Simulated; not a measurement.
# Is RhAu in the L11 ordering a stable metal?, part 3 of 3

Question: is the lattice of RhAu in the L11 ordering stable, and if so, what are its coupling constant and resistivity?

DFT LDA, scalar-relativistic, plane waves, PAW.

So far, lowest on path (cm⁻¹): step 4 (phonons: q 2×2×2, k 6×6×6) -87.7. The relaxed cell has a = 2.771, c = 13.412 Å (conventional setting).

The structure was built from a prototype and need not be the compound's stable phase.

## (5) Phonons by linear response: q 3×3×3, k 9×9×9

An imaginary mode on so few k-points may come from the sampling, so the phonons are repeated with another q and k mesh.

File input.yaml:

```yaml
crystal:
  lattice:
    - [3.8874099865, 1.9279109527, 1.9279109527]
    - [1.9279109527, 3.8874099865, 1.9279109527]
    - [1.9279109527, 1.9279109527, 3.8874099865]
  atoms:
    - { symbol: Au, position: [0.0, 0.0, 0.0] }
    - { symbol: Rh, position: [0.5, 0.5, 0.5] }
kpoints:
  mp_grid: { grid: [9, 9, 9] }
hamiltonian:
  xc: lda
scf:
  occupations: { method: methfessel_paxton, width: 0.2 }
output:
  eigenvalues: true
phonons:
  method: dfpt
  qmesh: [3, 3, 3]
  temperatures: { t_max: 1000, t_step: 50 }
  qpath:
    path:
      - [[0.0, 0.0, 0.0], [0.5, 0.5, 0.5], [0.81198695, 0.18801305, 0.5]]
      - [[0.5, -0.18801305, 0.18801305], [0.5, 0.0, 0.0], [0.0, 0.0, 0.0], [0.34400653, -0.34400653, 0.0]]
      - [[0.65599347, 0.0, 0.34400653], [0.5, 0.0, 0.5], [0.0, 0.0, 0.0]]
    npoints: 10
```

Launch:

```bash
$ dft run input.yaml --threads 4 --pin off --max-ram 8192MiB --backend cpu --events-out ev --progress --plain --runs-dir out
```

Numbers of over 12 decimals in the logs are rounded to 6 here.

Output:

```text
[...]
Crystal: 2 atoms, lattice volume = 29.731 Å³
Basis set: ecut = 420 eV, 561 PW (Γ), exchange–correlation on 64×64×64 points (8 copies of the dense FFT grid, shifted against one another)
Bands: 22, of which v1, the nominal top of the filled ones, is band 18 counted from 1 (17 counted from 0)
Symmetry: 12 space group operations
k-points: 85 of 729
[...]
SCF iter   1: F=—  HF=-19143.190174 eV  |F-HF|=—  |Δ(HF+E_count)|=         —  Δρ=1.19e-2  dr2=3.12e-2  ethr=1.77e-3  ⟨swp⟩=4.2  Hψ=6894  notcnv=0
[...]
SCF iter  10: F=-19143.183834 eV  HF=-19143.183834 eV  |F-HF|=3.64e-12  |Δ(HF+E_count)|=    0.00e0  S|Δr|=    0.00e0  Δρ=5.19e-8  dr2=7.05e-13  ethr=1.00e-12  ⟨swp⟩=5.0  Hψ=7510  notcnv=0
SCF 1 converged in 10 iterations: F = -19143.183834 eV  dr2 = 7.05e-13
[...]
SCF iter   3: F=-19143.183834 eV  HF=-19143.183834 eV  |F-HF|=3.64e-12  |Δ(HF+E_count)|=  3.64e-12  S|Δr|=    0.00e0  Δρ=1.22e-7  dr2=1.23e-12  ethr=1.00e-12  ⟨swp⟩=1.0  Hψ=4084  notcnv=0
SCF 2 converged in 3 iterations: F = -19143.183834 eV  dr2 = 1.23e-12
[...]
SCF converged after 10 iterations
[...]
Free energy (F): -19143.183834 eV
[...]
Internal energy: -19143.179711 eV  (E = F + TS)
E sigma→0 (E₀):  -19143.182803 eV
Entropy (-TS):   -0.004123 eV (-2.061 meV/atom)
Fermi energy:    21.785221 eV
Step filling:    the computed levels leave a gap of 0.0037 eV = 0.0 smearing widths at the electron count; against every level under it full and every level over it empty, smearing changes F+E_penalty+E_count by -0.264 meV and its σ→0 estimate by +0.767 meV
[...]
--- Band table (eV; the first three rows and the last of 85) ---
  k-point 0: bands = [... 14 lower, 18.4458, 20.2070, 20.2070, 21.7585, 21.9501, 21.9501, 28.3061, 36.4251]
  k-point 1: bands = [... 14 lower, 18.6199, 19.8638, 20.3923, 20.4315, 21.8211, 23.8729, 28.3386, 36.8739]
  k-point 2: bands = [... 14 lower, 18.6023, 19.3329, 20.0041, 20.9713, 21.4974, 25.7275, 28.9894, 34.8323]
  k-point 84: bands = [... 14 lower, 18.6785, 19.4608, 19.8201, 19.8788, 21.3212, 21.5437, 35.4936, 36.2113]
[...]
ASR residual: 5.079e-5 → 0.000e0 eV/Å²; symmetrization residual: 3.919e-6 eV/Å²
  ASR residual per site (eV/Å²): 5.08e-5 2.98e-5
  Γ frequencies (cm⁻¹): 0.00 0.00 0.00 113.67 113.67 232.26
--- Phonons (arbitrary-q DFPT): 6 irreducible q on the 3×3×3 mesh ---
[...]
interpolated dispersion: 73 rows × 6 modes
[...]
```

Elapsed: 4.1 min, on 4 threads of Arm Neoverse V2, shared host; peak memory 1.4 GiB.

Numbers from this step:

```
share of imaginary modes in the plain interpolation between solved wavevectors : 0.0083
highest frequency, solved or plainly interpolated                              : 232.3 cm⁻¹
```

Solved on the 3×3×3 mesh alone; all other wavevectors are interpolated. Phonon branches along the path, in cm⁻¹:

```
     point  branch 1  branch 2  branch 3  branch 4  branch 5  branch 6
         Γ         0         0         0       114       114       232
   halfway        35        35        83       100       100       213
         T        67        67        71        71       140       176
   halfway        78       101       113       125       168       197
        H2       -37        65       139       140       157       199
jump to H0       -37        65       139       140       157       199
   halfway        50       100       128       129       176       179
         L       100       104       119       139       166       188
   halfway        73        75       128       131       149       207
         Γ         0         0         0       114       114       232
   halfway        66        93       131       137       152       204
        S0       -39        64       132       147       158       197
jump to S2       -39        64       132       147       158       197
   halfway        36        75       135       136       171       216
         F        50        74       135       142       183       223
   halfway        62        66       136       136       147       213
         Γ         0         0         0       114       114       232
```

The phonon branches as a text plot (rows in cm⁻¹; labels by their first letter):

```
    227 |**                         ******            ***     ***
    215 |  *                       *      **        **   *****
    204 |          *****          *         *     **
    193 |   *    **     *    *  **           **  *
    181 |    ****        **** **               **    *****
    170 |         ***    ****** *             ****  *     *
    159 |       **   ****        *           *     *       *
    147 |      *               ** *        **     **  ***   *
    136 |    **    ******** ***  ****     **** ***************
    125 |         * **     ***  ******   *** ****            ***
    113 |** *    ***          **   *  ***     *                 *
    102 |  *    *** *      ******         *  *                *
     91 |   *  ***   *    * *  ***  *       *  **
     79 |  * ******   *  *       **        *     *  *******
     68 |     **   *   **  *      **     *  **    **      ***  *
     57 | *  *      *              ***    **  *         **  **
     45 |   *        *              *    **          ***      *
     34 |  *              *          ** **          *          **
     22 |**                           * *      **               *
     11 |*                            * *          *            *
      0 |                              *
    -12 |             *
    -23 |                *
    -34 |              **                        **
         Γ   T        H|H    L         Γ         S|S   F        Γ
```

Lowest modes at the softest wavevector of the mesh. The modes at q = (0.333, 0.000, -0.333) (shares of kinetic energy by element, %) (negative means imaginary):

```
mode  frequency (cm⁻¹)  Au %  Rh %
   1             -40.1    29    71
   2              66.2     3    97
   3             132.7    74    26
   4             143.8    59    41
   5             161.1    97     3
   6             194.2    38    62
```

Displacements in mode 1 (-40.1 cm⁻¹), the largest set to 1, in the home cell:
```
Au1 -0.38 -0.21 -0.38
Rh2 -0.54  1.00 -0.54
```

Displacements in mode 4 (143.8 cm⁻¹), the largest set to 1, in the home cell:
```
Au1 0.62 0.01 0.62
Rh2 0.09 1.00 0.09
```

Phonopy on the run's constants, 21x21x21 mesh, Gaussian sigma 2.1 cm⁻¹. Table of modes by wavenumber; read off at these points; values in 1/cm⁻¹/cell:

```
wavenumber (cm⁻¹)       Au       Rh
            -50.0        0        0
            -40.0   2.5e-4   6.2e-4
            -30.0   7.2e-4  0.00183
            -20.0   4.9e-4   8.0e-4
            -10.0   3.4e-4   5.9e-4
              0.0   1.2e-4   2.2e-4
             10.0   3.7e-4   7.0e-4
             20.0  0.00109  0.00149
             30.0  0.00250  0.00243
             40.0  0.00381  0.00346
             50.0  0.00808  0.00626
             60.0   0.0145  0.00945
             70.0   0.0228   0.0163
             77.9   0.0269   0.0198
             80.0   0.0253   0.0191
             90.0   0.0195   0.0157
            100.0   0.0157   0.0120
            110.0   0.0123   0.0117
            120.0   0.0205   0.0251
            130.0   0.0327   0.0357
            140.0   0.0281   0.0403
            150.0   0.0105  0.00937
            160.0   0.0198   0.0112
            166.4   0.0248   0.0164
            170.0   0.0222   0.0153
            180.0  0.00559  0.00667
            190.0  0.00812   0.0114
            200.0   0.0134   0.0217
            204.0   0.0143   0.0221
            210.0   0.0120   0.0183
            220.0  0.00446  0.00623
            230.0   5.0e-4   9.7e-4
            240.0        0        0
```

No LO-TO term; unit eigenvectors of the mass-weighted matrix. Modes at Γ, with each element's share of the kinetic energy:

```
mode  frequency (cm⁻¹)  symmetry  Au %  Rh %
   1               0.0   unnamed    66    34
   2               0.0   unnamed    66    34
   3               0.0   unnamed    66    34
   4             113.7        Eu    34    66
   5             113.7        Eu    34    66
   6             232.3       A2u    34    66
```

Displacements in mode 4 (113.7 cm⁻¹), the largest set to 1:
```
Au1  0.00 -0.52  0.52
Rh2  0.00  1.00 -1.00
```

Displacements in mode 6 (232.3 cm⁻¹), the largest set to 1:
```
Au1 -0.52 -0.52 -0.52
Rh2  1.00  1.00  1.00
```

Among the solved wavevectors the lowest mode, translations apart, is -40.1 cm⁻¹, imaginary.

## (6) What came out

```
phonon run of the rows without a label of their own : LDA, q 3×3×3, k 9×9×9
softest mode on the q mesh                          : -40.1 cm⁻¹ at q = (0.333, 0, -0.333)
highest frequency, solved or plainly interpolated   : 232 cm⁻¹
```

The lattice is dynamically unstable at this level: a mode at q = (0.333, 0, -0.333) is imaginary, 40.1i cm⁻¹, so no harmonic coupling constant or resistivity is defined for this structure. These meshes are coarse, and single modes of a metal can move by tens of cm⁻¹ with the k mesh. The coarser mesh found an imaginary mode at another wavevector, which this mesh lacks. Spin–orbit coupling, left out here, matters for Au. The structure was built by hand as an ordered model, and its stability against other phases was not tested.

[Logs are printed without paths, hosts, clocks, repeated set-up lines and the standing remarks that a program may print on its own settings, such as how far it seeks lower states.]

[Hosts, paths, dates, database ids (printed as entryN), source tags and the programs' standing remarks are cut or masked in the printed files.]
